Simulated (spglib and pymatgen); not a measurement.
Space group P6₃/mmc (No. 194); a = b = 5.6058 Å, c = 4.8123 Å, α = β = 90.00°, γ = 120.00°

```
atom  site  symmetry       x       y       z
----  ----  --------  ------  ------  ------
Li      2d      -6m2  0.6667  0.3333  0.2500
Au      6h       mm2  0.1685  0.3371  0.2500
```

The cell is strained by +3 % along [010]; perpendicular directions and fractional coordinates are kept.

Question: What space group results, and how do the sites split?

Answer: Orthorhombic, point group mmm (order 8, from 24), Pearson symbol oS16. Sites in one of the equivalent settings:

Space group Cmcm (No. 63); a = 5.7740 Å, b = 9.7096 Å, c = 4.8123 Å, α = β = γ = 90.00°

```tsv
atom	site	symmetry	x	y	z
Li	4c	m2m	0.0000	0.3333	0.2500
Au	8g	..m	0.2528	0.0843	0.2500
Au	4c	m2m	0.0000	0.1685	0.7500
```

The structure is the DFT-relaxed one (GGA, GGA+U or r2SCAN) of Materials Project entry mp-1185333. By spglib and pymatgen, symprec 0.01 Å.
